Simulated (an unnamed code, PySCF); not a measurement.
Caution: the restricted solution is unstable towards spin-unrestricted or complex orbitals, so a lower solution exists and this singlet may not be the ground state. This singlet is an excited state, 0.62 eV above the relaxed triplet at the level frozen-core CCSD(T)/cc-pVTZ // PBE0-D3(BJ)/def2-TZVP (unnamed code).

Cartesian coordinates (Å):
```xyz
5

Al    -0.7951     0.0365     0.0076
C      1.0482    -0.0478    -0.0119
Cl     2.6532    -0.1221    -0.0133
H     -1.5190    -1.3658    -0.0535
H     -1.3873     1.4992     0.0711
```
Charge 0, spin multiplicity 1.

Task: Give the HOMO–LUMO gap, total energy and HOMO at the level PBE-D3(BJ)/def2-TZVP // PBE0-D3(BJ)/def2-TZVP (PySCF).

Result: 
The HOMO–LUMO gap is 0.09 eV, the total energy is -741.4490 Ha and the HOMO is -4.63 eV.
